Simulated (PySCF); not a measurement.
Gas-phase reaction: NH2OH + 2 NH3 + 2 B2O = borazine + B(OH)3

Method: PySCF energies plus ideal-gas RRHO corrections (1 bar). † marks an energy on the PBE0/def2-TZVP geometry and frequencies. MP2 freezes the core. All species are closed-shell singlets. MP2 isn't extrapolated to the basis-set limit. Strong static correlation: B2O.

```tsv
level	ΔH°(298 K), kJ
M06-2X/def2-TZVP†	-1776
MP2/def2-SVP†	___
PBE/def2-TZVP†	___
PBE0/def2-SVP†	___
r2SCAN/def2-TZVP†	-1824
LDA/def2-TZVP†	-1976
```

Task: Some entries are withheld; supply them.

Result: 
- MP2/def2-SVP†, ΔH°(298 K), kJ: -1874
- PBE/def2-TZVP†, ΔH°(298 K), kJ: -1771
- PBE0/def2-SVP†, ΔH°(298 K), kJ: -1896
